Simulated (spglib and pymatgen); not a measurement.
```
TaOs3
1.0
    5.58131     0.00000     0.00000
   -2.79065     4.83356     0.00000
    0.00000     0.00000     4.44575
Ta Os
2 6
Cartesian
  2.79065   1.61119   1.11144
  0.00000   3.22237   3.33431
  1.38460   0.79940   3.33431
  1.40605   4.03416   1.11144
  0.00000   1.59880   1.11144
  2.79065   3.23476   3.33431
  4.19671   0.79940   3.33431
 -1.40605   4.03416   1.11144
```

Question: Give the reciprocal lattice vectors (with 2π) and the volume of the Brillouin zone.

Answer: rows in 1/Å:
```
1.1258  0.6500  0.0000
0.0000  1.2999  0.0000
0.0000  0.0000  1.4133
```

Zone volume 2.068 Å⁻³.

Question: Reduce the Γ-centred 12×12×10 Monkhorst–Pack mesh by symmetry and time reversal: how many points are left?

Answer: 114 of 1440.

Coordinates from mp-1187248 of the Materials Project (computed, not measured). Analysis: spglib and pymatgen, 0.01 Å.
